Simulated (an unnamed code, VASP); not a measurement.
# Cross-check of TePb between VASP and the unnamed code

Aim: how closely do two programs agree when they are given the same cell, functional and k mesh?

Method: plane waves, with VASP 6.6.1 beside it; zone-centre phonons at LDA, in the unnamed code.

### 1. Starting point

Symmetry: Fm-3m, No. 225, cubic system. Conventional cell: a = 6.386 Å, b = 6.386 Å, c = 6.386 Å, α = 90.00°, β = 90.00°, γ = 90.00°. Nearest to Pb lie 6 Te at 3.19 Å. Te has 6 Pb at 3.19 Å nearest. Farther neighbours and most contacts between anions are not listed.

As a file:

```cif
data_structure
_symmetry_space_group_name_H-M 'P 1'
_symmetry_Int_Tables_number 1
_cell_length_a 4.5157
_cell_length_b 4.5157
_cell_length_c 4.5157
_cell_angle_alpha 60.000
_cell_angle_beta 60.000
_cell_angle_gamma 60.000
_cell_volume 65.11
loop_
_atom_site_label
_atom_site_type_symbol
_atom_site_fract_x
_atom_site_fract_y
_atom_site_fract_z
_atom_site_occupancy
Pb1 Pb 0.00000 0.00000 0.00000 1
Te2 Te 0.50000 0.50000 0.50000 1
```

### 2. VASP: zone-centre phonons, LDA

Second derivatives magnify differences that forces hide, and they need a tight electronic threshold.

Lines of VASP's logs that name or quote its potential files are left out.

File INCAR:

```
SYSTEM = TePb
PREC = Accurate
ENCUT = 450
EDIFF = 1E-08
NELM = 100
ISMEAR = 0
SIGMA = 0.03
LREAL = .FALSE.
ALGO = Normal
GGA = CA
NBANDS = 16
LORBIT = 11
LWAVE = .FALSE.
LCHARG = .FALSE.
KPAR = 2
IBRION = 6
NFREE = 2
POTIM = 0.015
NSW = 1
ISIF = 2
```

File POSCAR:

```
TePb
1.0
    0.0000000000      3.1930516729      3.1930516729
    3.1930516729      0.0000000000      3.1930516729
    3.1930516729      3.1930516729      0.0000000000
Pb Te
1 1
Direct
    0.0000000000      0.0000000000      0.0000000000
    0.5000000000      0.5000000000      0.5000000000
```

File KPOINTS:

```
Automatic mesh
0
Gamma
6 6 6
0 0 0
```

The projector-augmented-wave data sets are Pb_d and Te (LDA family, release 64).

Command:

```bash
$ mpirun -np 2 vasp_std
```

Numbers of over 12 decimals in the logs are rounded to 6 here.

Output:

```text
[banner, memory and clock lines left out]
running    2 mpi-ranks, on    1 nodes
 distrk:  each k-point on    1 cores,    2 groups
 distr:  one band on    1 cores,    1 groups

 POSCAR found type information on POSCAR PbTe
 POSCAR found :  2 types and       2 ions
 LDA part: xc-table for (Slater(with rela. corr.)+CA(PZ))
 , standard interpolation
 POSCAR, INCAR and KPOINTS ok, starting setup
 FFT: planning ... GRIDC
 FFT: planning ... GRID_SOFT
 FFT: planning ... GRID
 WAVECAR not read
 entering main loop
       N       E                     dE             d eps       ncg     rms          rms(c)
DAV:   1     0.143128214958E+03    0.14313E+03   -0.84555E+03   512   0.108E+03
DAV:   2     0.462495796448E+00   -0.14267E+03   -0.13942E+03   552   0.293E+02
DAV:   3    -0.866652846506E+01   -0.91290E+01   -0.91064E+01   680   0.795E+01
DAV:   4    -0.888885390772E+01   -0.22233E+00   -0.22229E+00   664   0.149E+01
DAV:   5    -0.889277078781E+01   -0.39169E-02   -0.39169E-02   752   0.155E+00    0.369E+00
DAV:   6    -0.878445106998E+01    0.10832E+00   -0.23750E-01   736   0.379E+00    0.233E+00
DAV:   7    -0.877673919042E+01    0.77119E-02   -0.65622E-02   664   0.136E+00    0.907E-01
DAV:   8    -0.877607547660E+01    0.66371E-03   -0.72041E-03   656   0.851E-01    0.123E-01
DAV:   9    -0.877603336476E+01    0.42112E-04   -0.78875E-04   800   0.270E-01    0.321E-02
DAV:  10    -0.877602822583E+01    0.51389E-05   -0.50593E-05   672   0.568E-02    0.236E-02
DAV:  11    -0.877602878952E+01   -0.56369E-06   -0.15491E-05   688   0.259E-02    0.102E-02
DAV:  12    -0.877602883534E+01   -0.45825E-07   -0.10818E-06   616   0.836E-03    0.758E-03
DAV:  13    -0.877602880979E+01    0.25551E-07   -0.47432E-08   696   0.154E-03    0.318E-03
DAV:  14    -0.877602878939E+01    0.20402E-07   -0.10845E-07   696   0.329E-03    0.364E-04
DAV:  15    -0.877602878988E+01   -0.49295E-09   -0.72147E-09   440   0.575E-04
   1 F= -.87760288E+01 E0= -.87760288E+01  d E =-.623608E-22
[...]
2 F= -.87759888E+01 E0= -.87759888E+01  d E =-.148487E-21
[...]
3 F= -.87759888E+01 E0= -.87759888E+01  d E =-.166893E-21
[...]
4 F= -.87759887E+01 E0= -.87759887E+01  d E =-.167801E-21
 Finite differences progress:
  Degree of freedom:   2/  2
  Displacement:        1/  2
  Total:               3/  4
 bond charge predicted
       N       E                     dE             d eps       ncg     rms          rms(c)
DAV:   1    -0.877508455538E+01    0.90418E-03   -0.36867E-01   968   0.218E+00    0.109E-01
DAV:   2    -0.877601521255E+01   -0.93066E-03   -0.10355E-02  1240   0.554E-01    0.399E-02
DAV:   3    -0.877599196588E+01    0.23247E-04   -0.18581E-04  1248   0.839E-02    0.245E-02
DAV:   4    -0.877598879247E+01    0.31734E-05   -0.28446E-05  1328   0.274E-02    0.111E-02
DAV:   5    -0.877598873012E+01    0.62350E-07   -0.30566E-06  1136   0.916E-03    0.902E-03
DAV:   6    -0.877598874402E+01   -0.13901E-07   -0.15490E-07  1376   0.219E-03    0.898E-03
DAV:   7    -0.877598874110E+01    0.29161E-08   -0.77921E-09   928   0.827E-04
   5 F= -.87759887E+01 E0= -.87759887E+01  d E =-.164022E-21
 Finite differences progress:
  Degree of freedom:   2/  2
  Displacement:        2/  2
  Total:               4/  4
```

OUTCAR, selected parts (step 2):

```text
ion  position               nearest neighbor table
   1  0.000  0.000  0.000-   2 3.19   2 3.19   2 3.19   2 3.19   2 3.19   2 3.19
   2  0.500  0.500  0.500-   1 3.19   1 3.19   1 3.19   1 3.19   1 3.19   1 3.19

  LATTYP: Found a face centered cubic cell.
 ALAT       =     6.3861033458

 Subroutine GETGRP returns: Found 48 space group operations
 (whereof 48 operations were pure point group operations)

The static configuration has the point symmetry O_h .

 Found     16 irreducible k-points:

   k-points           NKPTS =     16   k-points in BZ     NKDIM =     16   number of bands    NBANDS=     16

   dimension x,y,z NGX =    32 NGY =   32 NGZ =   32
   dimension x,y,z NGXF=    64 NGYF=   64 NGZF=   64

   ENCUT  =  450.0 eV  33.07 Ry    5.75 a.u.   7.81  7.81  7.81*2*pi/ulx,y,z

   NELECT =      20.0000    total number of electrons

 k-points in reciprocal lattice and weights: Automatic mesh
   0.00000000  0.00000000  0.00000000       0.005
   0.16666667  0.00000000  0.00000000       0.037
   0.33333333  0.00000000  0.00000000       0.037
   0.50000000  0.00000000  0.00000000       0.019
   0.16666667  0.16666667  0.00000000       0.028
   0.33333333  0.16666667  0.00000000       0.111
   0.50000000  0.16666667  0.00000000       0.111
  -0.33333333  0.16666667  0.00000000       0.111
  -0.16666667  0.16666667  0.00000000       0.056
[...]
-0.33333333  0.33333333  0.16666667       0.111
  -0.33333333  0.50000000  0.16666667       0.056

 average (electrostatic) potential at core
       1 -91.3323       2 -88.8141

 E-fermi :   6.0865

 k-point     1 :       0.0000    0.0000    0.0000
  band No.  band energies     occupation
    ...
      6      -6.4705      2.00000
      7       0.3020      2.00000
      8       4.4028      2.00000
      9       4.4034      2.00000
     10       4.4034      2.00000
     11       9.9103      0.00000
     12       9.9103      0.00000
     13       9.9121      0.00000
     14      11.5848      0.00000
     15      11.5860      0.00000
    ...

 k-point     2 :       0.1667    0.0000    0.0000
  band No.  band energies     occupation
    ...
      6      -6.2219      2.00000
      7      -0.5031      2.00000
      8       4.4800      2.00000
      9       4.4805      2.00000
     10       4.8465      2.00000
     11       8.7002      0.00000
     12       8.9441      0.00000
     13       8.9455      0.00000
     14      11.4042      0.00000
     15      12.1033      0.00000
    ...

 k-point     3 :       0.3333    0.0000    0.0000
  band No.  band energies     occupation
    ...
      6      -5.5384      2.00000
      7      -2.0111      2.00000
      8       4.7119      2.00000
      9       4.7126      2.00000
     10       5.4661      2.00000
     11       7.2308      0.00000
     12       7.6094      0.00000
     13       7.6105      0.00000
     14      12.3862      0.00000
     15      13.4861      0.00000
    ...

  Total        0.0038931      0.0000764      0.0000764      0.0000000      0.0000000      0.0000000
  in kB        0.0957995      0.0018810      0.0018810      0.0000000      0.0000000      0.0000000
  external PRESSURE =       0.0331872 kB  Pullay stress =       0.0000000 kB

  energy-cutoff  :      450.00
  volume of cell :       65.11
      direct lattice vectors                 reciprocal lattice vectors
     0.000000000  3.193051673  3.193051673    -0.156590012  0.156590012  0.156590012
     3.193051673  0.000000000  3.193051673     0.156590012 -0.156590012  0.156590012
     3.193051673  3.193051673  0.000000000     0.156590012  0.156590012 -0.156590012

 POSITION                                       TOTAL-FORCE (eV/Angst)
 -----------------------------------------------------------------------------------
      0.00000      0.00000      0.00000        -0.005395      0.000000      0.000000
      3.17805      3.19305      3.19305         0.005395      0.000000      0.000000
 -----------------------------------------------------------------------------------
    total drift:                               -0.000005      0.000000      0.000000

  FREE ENERGIE OF THE ION-ELECTRON SYSTEM (eV)
  ---------------------------------------------------
  free  energy   TOTEN  =        -8.7759887411 eV

  energy  without entropy=       -8.7759887411  energy(sigma->0) =       -8.77598874

 Eigenvectors and eigenvalues of the dynamical matrix
 ----------------------------------------------------

   1 f  =    1.047625 THz     6.582421 2PiTHz   34.945003 cm-1     4.332626 meV
             X         Y         Z           dx          dy          dz
      0.000000  0.000000  0.000000    -0.617194    0.000000    0.000000
      3.193052  3.193052  3.193052     0.786811    0.000000    0.000000

   2 f  =    1.047625 THz     6.582421 2PiTHz   34.945003 cm-1     4.332626 meV
             X         Y         Z           dx          dy          dz
      0.000000  0.000000  0.000000     0.000000   -0.617194    0.000000
      3.193052  3.193052  3.193052     0.000000    0.786811    0.000000

   3 f  =    1.047625 THz     6.582421 2PiTHz   34.945003 cm-1     4.332626 meV
             X         Y         Z           dx          dy          dz
      0.000000  0.000000  0.000000     0.000000    0.000000   -0.617194
      3.193052  3.193052  3.193052     0.000000    0.000000    0.786811

   4 f/i=    0.000211 THz     0.001323 2PiTHz    0.007022 cm-1     0.000871 meV
             X         Y         Z           dx          dy          dz
      0.000000  0.000000  0.000000    -0.786811    0.000000    0.000000
      3.193052  3.193052  3.193052    -0.617194    0.000000    0.000000

   5 f/i=    0.000211 THz     0.001323 2PiTHz    0.007022 cm-1     0.000871 meV
             X         Y         Z           dx          dy          dz
      0.000000  0.000000  0.000000     0.000000    0.786811    0.000000
      3.193052  3.193052  3.193052     0.000000    0.617194    0.000000

   6 f/i=    0.000211 THz     0.001323 2PiTHz    0.007022 cm-1     0.000871 meV
             X         Y         Z           dx          dy          dz
      0.000000  0.000000  0.000000     0.000000    0.000000    0.786811
      3.193052  3.193052  3.193052     0.000000    0.000000    0.617194

 ELASTIC MODULI CONTR FROM IONIC RELAXATION (kBar)
 Direction    XX          YY          ZZ          XY          YZ          ZX
 --------------------------------------------------------------------------------
 XX           0.0000      0.0000      0.0000      0.0000      0.0000      0.0000
 YY           0.0000      0.0000      0.0000      0.0000      0.0000      0.0000
 ZZ           0.0000      0.0000      0.0000      0.0000      0.0000      0.0000
 XY           0.0000      0.0000      0.0000      0.0000      0.0000      0.0000
 YZ           0.0000      0.0000      0.0000      0.0000      0.0000      0.0000
 ZX           0.0000      0.0000      0.0000      0.0000      0.0000      0.0000
 --------------------------------------------------------------------------------

 total charge
# of ion       s       p       d       tot
------------------------------------------
    1        1.455   0.618   9.830  11.903
    2        1.384   2.003   0.022   3.410
--------------------------------------------------
tot          2.839   2.621   9.853  15.313

[... 3 further parts left out ...]
```

### 3. The unnamed code: zone-centre phonons, LDA

The unnamed code runs on its default PAW (the set named soft_2) files.

The same cell, functional (in two slightly different forms), mesh and smearing now go to the unnamed code, which takes its cutoff from its data sets.

File input.yaml:

```yaml
crystal:
  lattice:
    - [0.0, 3.1930516729, 3.1930516729]
    - [3.1930516729, 0.0, 3.1930516729]
    - [3.1930516729, 3.1930516729, 0.0]
  atoms:
    - { symbol: Pb, position: [0.0, 0.0, 0.0] }
    - { symbol: Te, position: [0.5, 0.5, 0.5] }
hamiltonian:
  xc: lda
  pseudopotentials: { kind: paw }
kpoints:
  mp_grid: { grid: [6, 6, 6] }
scf:
  occupations: { method: gaussian, width: 0.03 }
phonons:
  method: dfpt
  qpoints: [[0, 0, 0]]
```

Command:

```bash
$ dft run input.yaml --threads 4 --pin off --max-ram 9216MiB --backend cpu --events-out ev --progress --plain --runs-dir out
```

Output:

```text
Engine: dft, aarch64-unknown-linux-gnu
Pseudopotentials: kind: paw
Pseudopotential: Pb, paw, valence charge 14, recommended cutoff 420 eV (normal), Pb.paw
Pseudopotential: Te, paw, valence charge 16, recommended cutoff 420 eV (normal), Te.paw
Functional definition: SPW92
  exchange = slater_x
  correlation = pw_c
Crystal: 2 atoms, lattice volume = 65.110 Å³
Basis set: ecut = 420 eV, 1243 PW (Γ), exchange–correlation on 64×64×64 points (8 copies of the dense FFT grid, shifted against one another)
Bands: 19, of which v1, the nominal top of the filled ones, is band 15 counted from 1 (14 counted from 0)
Symmetry: 48 space group operations
k-points: 30 of 216 (irreducible under 8 space group operations, time reversal used)
Non-local potential: Pb, projectors of the file, l = 0: 2, l = 1: 2, l = 2: 2, l = 3: 2
Non-local potential: Te, projectors of the file, l = 0: 2, l = 1: 2, l = 2: 2, l = 3: 2
PAW form: soft (Blöchl's): semilocal exchange-correlation on the pseudo side does not see the compensation charge
PAW frozen core: Pb, regenerated for the run's functional, and the local potential with it (the file was generated under x = pbe(κ = 0.804, μ = 0.219515), c = pbe(β = 0.066725))
PAW frozen core: Te, regenerated for the run's functional, and the local potential with it (the file was generated under x = pbe(κ = 0.804, μ = 0.219515), c = pbe(β = 0.066725))
PAW one-centre angular grid: Pb, 590 points (default); XC on 64 Gauss nodes
PAW one-centre angular grid: Te, 590 points (default); XC on 64 Gauss nodes
Initial density: superposition of atomic densities (neutral atoms: chi_scale 0, normalization atom), corrected by the library's trained network
Initial wavefunctions: pseudopotential atomic-orbital guess
Functional: x = slater, c = lda
SCF iter   1: F=—  HF=-18430.274539 eV  |F-HF|=—  |Δ(HF+E_count)|=         —  Δρ=4.37e-3  dr2=6.56e-3  ethr=1.77e-3  ⟨swp⟩=6.9  Hψ=3054  notcnv=0
preconditioner: auto → none  [insulator: Δε(μ)=0.566 eV  Ē_g=14.735 eV  σ=0.030 eV  W_gap=1.00  n_scr=14 (ndim 8)  ℏωp=20.6 eV  f_vac=0.011  D(μ)=0.00/eV (n_scr^D=0)  ε∞_Penn≈3.0]
SCF iter   2: F=—  HF=-18430.270163 eV  |F-HF|=—  |Δ(HF+E_count)|=   4.38e-3  Δρ=1.85e-3  dr2=1.01e-3  ethr=2.19e-5  ⟨swp⟩=2.1  Hψ=1234  notcnv=0
SCF iter   3: F=—  HF=-18430.270035 eV  |F-HF|=—  |Δ(HF+E_count)|=   1.28e-4  Δρ=4.23e-4  dr2=2.51e-4  ethr=3.36e-6  ⟨swp⟩=2.1  Hψ=887  notcnv=0
SCF iter   4: F=—  HF=-18430.269954 eV  |F-HF|=—  |Δ(HF+E_count)|=   8.05e-5  Δρ=1.44e-4  dr2=9.42e-6  ethr=8.36e-7  ⟨swp⟩=3.0  Hψ=875  notcnv=0
SCF iter   5: F=—  HF=-18430.269955 eV  |F-HF|=—  |Δ(HF+E_count)|=   1.78e-7  Δρ=4.02e-5  dr2=9.84e-7  ethr=3.14e-8  ⟨swp⟩=2.0  Hψ=1020  notcnv=0
SCF iter   6: F=—  HF=-18430.269952 eV  |F-HF|=—  |Δ(HF+E_count)|=   2.26e-6  Δρ=6.18e-6  dr2=2.14e-8  ethr=3.28e-9  ⟨swp⟩=2.0  Hψ=1020  notcnv=0
SCF iter   7: F=—  HF=-18430.269952 eV  |F-HF|=—  |Δ(HF+E_count)|=   3.77e-9  Δρ=7.45e-7  dr2=4.18e-10  ethr=7.14e-11  ⟨swp⟩=2.6  Hψ=845  notcnv=0
SCF iter   8: F=—  HF=-18430.269952 eV  |F-HF|=—  |Δ(HF+E_count)|=  1.86e-10  Δρ=2.01e-7  dr2=2.52e-11  ethr=1.39e-12  ⟨swp⟩=2.0  Hψ=1020  notcnv=0
SCF iter   9: F=-18430.269952 eV  HF=-18430.269952 eV  |F-HF|=3.64e-12  |Δ(HF+E_count)|=  7.28e-12  Δρ=7.86e-9  dr2=2.50e-14  ethr=1.00e-12  ⟨swp⟩=6.3  Hψ=2778  notcnv=0
SCF 1 converged in 9 iterations: F = -18430.269952 eV  dr2 = 2.50e-14
  greatest PAW one-centre occupation: 0.999 electrons in one spin orbital (limit 2), on the Te atom at site 1 (counted from 0), in its partial waves of l = 2
DFPT response loops at Γ: preconditioner auto → none (the input reference at scf.mixing.eps_inf says where Resta's filter doesn't serve); β = 0.50; Broyden in place of MSR1
SCF converged after 9 iterations
Free energy (F): -18430.269952 eV
Harris-Foulkes:  -18430.269952 eV  (|F-HF|=3.64e-12)
Internal energy: -18430.269952 eV  (E = F + TS)
E sigma→0 (E₀):  -18430.269952 eV
Fermi energy:    9.212925 eV
--- Per-component energies (eV) ---
  E_band       = -311.349046
  E_kinetic    = 470.956364
  E_local      = -2343.141066  (includes V_loc(G=0)·N_el)
  E_nonlocal   = 49.433234
  E_hartree    = 1233.929919
  E_xc         = -343.877370
  E_vxc        = -239.431522  (∫ρ·V_xc dr)
  E_paw        = -14611.346671  (= ΣΔE_a)
  E_vpaw       = -717.025714  (= ΣTr[D̂ρ^β])
  E_aug_tail   = -0.000177  (compensation charges beyond the density's cutoff)
  E_ewald      = -2886.825133
  E_core_change = 0.600948  (= ΣΔE_core)
  E_smearing   = -0.000000  (= −TS)
  E_closure    = 0.000000  (closes the sum)
  Σ components = -18430.269952   (vs F -18430.269952, Δ=0.00e0)
--- Band table (eV; the first three rows and the last of 30) ---
  k-point 0: bands = [... 11 lower, 3.2823, 7.4622, 7.4622, 7.4622, 12.9645, 12.9645, 12.9645, 14.7014]
  k-point 1: bands = [... 11 lower, 2.4924, 7.5396, 7.5396, 7.8927, 11.7515, 12.0059, 12.0059, 14.4961]
  k-point 2: bands = [... 11 lower, 1.0024, 7.7723, 7.7723, 8.5033, 10.2774, 10.6726, 10.6726, 15.4686]
  k-point 29: bands = [... 11 lower, 0.8992, 4.4988, 5.3579, 7.5672, 11.6855, 13.1581, 14.9611, 15.0157]
--- Phonons (Γ-DFPT): 2 representative perturbations + reference, on 30 of 216 k-points (Σ response iterations 6) ---
  k mesh reduced under 8 symmetry operations, with k and −k counted as one. Each operation leaves every solved perturbation unchanged. A smaller set is not used because it would not reduce the number of displacements times k-points to solve
  ASR residual: 8.761e-5 → 0.000e0 eV/Å²; symmetrization residual: 1.325e-5 eV/Å²
  ASR residual per site (eV/Å²): 1.35e-5 8.76e-5
  Γ frequencies (cm⁻¹): 0.00 0.00 0.00 32.44 32.44 32.44
  non-analytic LO–TO correction: not included (Born effective charges unavailable; polar crystals: no LO–TO splitting at Γ)
--- Phonons (arbitrary-q DFPT): 1 explicit q-point ---
  q = [0, 0, 0] (of the zone-centre solve; hermiticity 8.67e-5, symmetrization 5.86e-12): -0.00 -0.00 0.00 32.44 32.44 32.44
  sum rule: each row above includes the acoustic sum rule's correction from the zone centre's row sums; it moved no ω² by more than (0.43 cm⁻¹)²
```

Run time: 4.6 s. Hardware: 4 threads of Arm Neoverse V1, shared host; peak memory 0.51 GiB.

Reading the cycles: dr2 is the Hartree energy of the density residual (eV), the measure of convergence; HF is the Harris–Foulkes estimate of the energy, which meets the free energy F at convergence.

### 4. Differences

Known differences besides the PAW data sets themselves: the two LDA forms differ slightly; the data sets hold 30 valence electrons in the unnamed code (default PAW (the set named soft_2) files) and 20 in VASP; the cutoff is 420 eV in the unnamed code and 450 eV in VASP; the unnamed code makes its cores anew for this functional, VASP keeps those of its LDA data sets; VASP uses finite displacements, the unnamed code perturbation theory. Total energies have different zeros and are not compared.

Compared:

```csv
quantity,unnamed code,VASP,difference
mode 4 to 6 (cm⁻¹),32.4,34.9,-2.5
```

### 5. Summary of results

```
difference in mode 4 to 6 (zone-centre phonons, LDA) : -2.5 cm⁻¹
```

In words: The difference in mode 4 to 6 is -2.5 cm⁻¹ (zone-centre phonons, LDA). How closely two codes agree says nothing of how well the functional describes the real material.

[Lines on the potential files, build, host, timing and source positions are cut from VASP's logs without a mark.]

[Logs are printed without paths, hosts, clocks, repeated set-up lines and the standing remarks that a program may print on its own settings, such as how far it seeks lower states.]

[Hosts, paths, dates, database ids (printed as entryN), source tags and the programs' standing remarks are cut or masked in the printed files.]
